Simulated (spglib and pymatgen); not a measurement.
The cell below is in an arbitrary setting: basis, origin, orientation and order of atoms are not standard.

```
Ho2Te4O11
1.0
    9.46761     0.65411   -13.91023
    3.41236    -2.69684     5.05760
   -1.23388    -4.88099     0.79868
Ho O Te
4 22 8
Direct
  0.32452   0.95704   0.23840
  0.89752   0.43264   0.57360
  0.39752   0.43264   0.57240
  0.82452   0.95704   0.23720
  0.45672   0.24284   0.39760
  0.80772   0.60984   0.59860
  0.41432   0.77984   0.62020
  0.19422   0.90124   0.94220
  0.81662   0.33564   0.18220
  0.69422   0.90124   0.32860
  0.52782   0.48844   0.86860
  0.61102   0.19484   0.30720
  0.26532   0.14684   0.41320
  0.02782   0.48844   0.48220
  0.48752   0.68844   0.22060
  0.40542   0.05404   0.91180
  0.73452   0.70124   0.96120
  0.90542   0.05404   0.62860
  0.31662   0.33564   0.89900
  0.30772   0.60984   0.19060
  0.76532   0.14684   0.75420
  0.11102   0.19484   0.50360
  0.95672   0.24284   0.05660
  0.23452   0.70124   0.59020
  0.98752   0.68844   0.84960
  0.91432   0.77984   0.21220
  0.23492   0.44964   0.93380
  0.73492   0.44964   0.87000
  0.16222   0.95024   0.54820
  0.98712   0.94004   0.94080
  0.48712   0.94004   0.87700
  0.55982   0.43944   0.26260
  0.66222   0.95024   0.60960
  0.05982   0.43944   0.20120
```

Problem. What is the symmetry of this crystal? Give space group, standard cell and sites.

Solution. Monoclinic, point group 2/m, Pearson symbol mS68; the primitive cell holds 34 atoms. Sites, in one of the equivalent choices of origin:

Space group C2/c (No. 15); a = 12.329 Å, b = 5.097 Å, c = 16.049 Å, α = 90.00°, β = 105.73°, γ = 90.00°

```json
[
 {"atom": "Ho", "site": "8f", "symmetry": "1", "x": "0.1189", "y": "0.7494", "z": "0.0365"},
 {"atom": "Te", "site": "8f", "symmetry": "1", "x": "0.3726", "y": "0.2181", "z": "0.1261"},
 {"atom": "Te", "site": "8f", "symmetry": "1", "x": "0.1223", "y": "0.2807", "z": "0.1988"},
 {"atom": "O", "site": "8f", "symmetry": "1", "x": "0.2468", "y": "0.4355", "z": "0.1265"},
 {"atom": "O", "site": "8f", "symmetry": "1", "x": "0.2925", "y": "0.0460", "z": "0.5533"},
 {"atom": "O", "site": "8f", "symmetry": "1", "x": "0.4296", "y": "0.3916", "z": "0.0444"},
 {"atom": "O", "site": "8f", "symmetry": "1", "x": "0.0240", "y": "0.4205", "z": "0.0957"},
 {"atom": "O", "site": "8f", "symmetry": "1", "x": "0.1468", "y": "0.0568", "z": "0.6668"},
 {"atom": "O", "site": "4e", "symmetry": "2", "x": "0.0000", "y": "0.1518", "z": "0.2500"}
]
```

Structure: Materials Project mp-542514, relaxed with DFT. (spglib and pymatgen; tolerance 0.01 Å.)
